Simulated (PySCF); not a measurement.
Gas-phase reaction: GeH3F + 4 F2 + 2 GeHCl → 3 GeHF3 + 2 HCl

Method: PySCF energies plus ideal-gas RRHO corrections (1 bar). † marks an energy on the PBE0/def2-TZVP geometry and frequencies; other levels use their own. MP2 freezes the core. 6-31G* has spherical d functions here. All species are closed-shell singlets. B3LYP is the form with VWN-RPA correlation. Ge: all electrons, no relativistic terms. GeHCl, GeHF3: computed as isolated molecules; such fragments, hydroxides, amides, oligomers or adducts are transient or little studied in the gas. MP2 isn't extrapolated to the basis-set limit.

MP2/def2-TZVPP† gives ΔH°(298 K) = -2917 kJ.

Task: What do r2SCAN/def2-TZVP†, MP2/def2-SVP†, B3LYP/6-31G* give?

Result: r2SCAN/def2-TZVP†: -2723 kJ; MP2/def2-SVP†: -2856 kJ; B3LYP/6-31G*: -2520 kJ. For scale, ΔH°(298 K) is -2917 kJ at this level, -2702 kJ at ωB97M-V/def2-TZVP†, and runs from -2932 to -2044 kJ over the 20 levels computed.
